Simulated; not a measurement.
CH4GeO, SMILES `[CH3][Ge][OH]` (lower singlet; C–Ge–O–H torsion 0°) (charge 0, multiplicity 1). This singlet lies 1.97 eV below the relaxed triplet at the level frozen-core CCSD(T)/cc-pVTZ // B3LYP-D3(BJ)/def2-TZVP.

Cartesian coordinates (Å):
```xyz
7

C     -0.8801     0.0346    -0.3073
Ge     0.5521    -1.3690    -0.0588
O      1.9799    -0.2677    -0.1410
H     -1.8839    -0.3924    -0.2891
H     -0.8061     0.7849     0.4863
H     -0.7359     0.5438    -1.2656
H      1.7741     0.6657    -0.2725
```
Charge 0, spin multiplicity 1.

Give the natural occupations of the active orbitals, the CASSCF energy and the corrected energy for frozen-core fic-MRCISD+Q@CASSCF(6e,6o)/cc-pVTZ // B3LYP-D3(BJ)/def2-TZVP run with an electronic-structure code.


```json
{
  "natural_occupations": "1.98, 1.98, 1.97, 0.03, 0.02, 0.02",
  "CASSCF energy": "-2190.6158 Ha",
  "corrected_energy": "-2191.1477 Ha",
  "weight_of_the_reference": "0.885"
}
```
